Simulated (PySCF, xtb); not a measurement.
Si(H)2(I)2 anion (H₂I₂Si), SMILES I[SiH2]I (connectivity only; charge and spin as stated), charge -1, multiplicity 2.

Harmonic wavenumbers (cm⁻¹) from GFN2-xTB (xtb) at its own minimum, in rising order: 88, 130, 146, 201, 725, 798, 844, 2242, 2254.

What does PySCF 2.14.0 with PBE0-D3(BJ)/def2-SVPD give at its own minimum? (An estimate is asked for; the answer gives what the named calculation found.)

78, 139, 171, 231, 702, 753, 875, 2145, 2173. Paired by order, the mean absolute difference is 39 cm⁻¹ and the zero-point energies are 10.6 and 10.4 kcal/mol.
